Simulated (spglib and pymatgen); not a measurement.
An unreduced description of a crystal follows.

```yaml
crystal:
  lattice:
    - [0.00000, -6.04523, -9.27222]
    - [-7.43469, 0.00000, 0.00000]
    - [0.00000, 0.00000, -9.27222]
  atoms:
    - { symbol: As, position: [0.36702, 0.66637, 0.21635] }
    - { symbol: As, position: [0.36702, 0.16637, 0.03455] }
    - { symbol: As, position: [0.86702, 0.40577, 0.03455] }
    - { symbol: As, position: [0.86702, 0.90577, 0.21635] }
    - { symbol: Cd, position: [0.36702, 0.65697, 0.55935] }
    - { symbol: Cd, position: [0.86702, 0.91517, 0.55935] }
    - { symbol: Cd, position: [0.36702, 0.15697, 0.69155] }
    - { symbol: Cd, position: [0.86702, 0.41517, 0.69155] }
    - { symbol: Cu, position: [0.61702, 0.03607, 0.12545] }
    - { symbol: Cu, position: [0.61702, 0.53607, 0.62545] }
    - { symbol: Cu, position: [0.11702, 0.03607, 0.62545] }
    - { symbol: Cu, position: [0.11702, 0.53607, 0.12545] }
    - { symbol: H, position: [0.86702, 0.27687, 0.40565] }
    - { symbol: H, position: [0.36702, 0.29527, 0.40565] }
    - { symbol: H, position: [0.86702, 0.77687, 0.84525] }
    - { symbol: H, position: [0.36702, 0.79527, 0.84525] }
    - { symbol: O, position: [0.62882, 0.91047, 0.35235] }
    - { symbol: O, position: [0.62882, 0.41047, 0.37495] }
    - { symbol: O, position: [0.86702, 0.90287, 0.80685] }
    - { symbol: O, position: [0.10522, 0.41047, 0.89855] }
    - { symbol: O, position: [0.36702, 0.36187, 0.92265] }
    - { symbol: O, position: [0.12882, 0.16167, 0.37495] }
    - { symbol: O, position: [0.12882, 0.66167, 0.35235] }
    - { symbol: O, position: [0.86702, 0.71027, 0.32825] }
    - { symbol: O, position: [0.36702, 0.86187, 0.32825] }
    - { symbol: O, position: [0.36702, 0.16927, 0.44405] }
    - { symbol: O, position: [0.86702, 0.07187, 0.34515] }
    - { symbol: O, position: [0.60522, 0.66167, 0.87595] }
    - { symbol: O, position: [0.60522, 0.16167, 0.89855] }
    - { symbol: O, position: [0.10522, 0.91047, 0.87595] }
    - { symbol: O, position: [0.36702, 0.66927, 0.80685] }
    - { symbol: O, position: [0.86702, 0.21027, 0.92265] }
    - { symbol: O, position: [0.36702, 0.00027, 0.90575] }
    - { symbol: O, position: [0.86702, 0.57187, 0.90575] }
    - { symbol: O, position: [0.36702, 0.50027, 0.34515] }
    - { symbol: O, position: [0.86702, 0.40287, 0.44405] }
```

Problem. Reduce this cell to its standard setting and name the space group.

Solution. Orthorhombic, point group mmm, Pearson symbol oP36; the primitive cell holds 36 atoms. Sites, in one of the equivalent choices of origin:

Space group Pnma (No. 62); a = 7.4347 Å, b = 6.0452 Å, c = 9.2722 Å, α = 90.00°, β = 90.00°, γ = 90.00°

```csv
atom,site,symmetry,x,y,z
Cd,4c,.m.,0.1209,0.2500,0.8161
Cu,4b,-1,0.0000,0.0000,0.5000
H,4c,.m.,0.2408,0.7500,0.0302
As,4c,.m.,0.1303,0.2500,0.1591
O,8d,1,0.1256,0.0118,0.2613
O,4c,.m.,0.4642,0.2500,0.4697
O,4c,.m.,0.3258,0.2500,0.0472
O,4c,.m.,0.1332,0.2500,0.5686
```

Coordinates from mp-1195165 of the Materials Project (computed, not measured). By spglib and pymatgen, symprec 0.01 Å.
